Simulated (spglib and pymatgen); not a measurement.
The cell below is in an arbitrary setting: basis, origin, orientation and order of atoms are not standard.

```cif
data_Au3K3Sb2
_chemical_formula_sum 'Au3 K3 Sb2'
_space_group_name_H-M_alt 'P 1'
_space_group_IT_number 1
_cell_length_a 14.85285
_cell_length_b 8.05954
_cell_length_c 10.20655
_cell_angle_alpha 71.766
_cell_angle_beta 53.254
_cell_angle_gamma 22.862
loop_
_space_group_symop_operation_xyz
  'x, y, z'
loop_
_atom_site_label
_atom_site_type_symbol
_atom_site_fract_x
_atom_site_fract_y
_atom_site_fract_z
_atom_site_occupancy
Au1 Au 0.79520 0.96662 0.26927 1
Au2 Au 0.29520 0.46662 0.76927 1
Au3 Au 0.79520 0.46662 0.76927 1
K1 K 0.29520 0.12636 0.34914 1
K2 K 0.29520 0.96662 0.76927 1
K3 K 0.29520 0.80687 0.18940 1
Sb1 Sb 0.29520 0.45032 0.51112 1
Sb2 Sb 0.29520 0.48292 0.02742 1
```

### Question
Find the space group, the conventional cell and the occupied Wyckoff positions.

### Answer
Trigonal, point group -3m, Pearson symbol hR8; the primitive cell holds 8 atoms. Sites, in one of the equivalent choices of origin:

Space group R-3m, hexagonal axes (No. 166); a = b = 6.262 Å, c = 21.609 Å, α = β = 90.00°, γ = 120.00°

```csv
atom,site,symmetry,x,y,z
K,3b,-3m,0.0000,0.0000,0.5000
K,6c,3m,0.0000,0.0000,0.0799
Sb,6c,3m,0.0000,0.0000,0.2418
Au,9e,.2/m,0.0000,0.5000,0.0000
```

Coordinates from mp-9273 of the Materials Project (computed, not measured). Analysis: spglib and pymatgen, 0.01 Å.
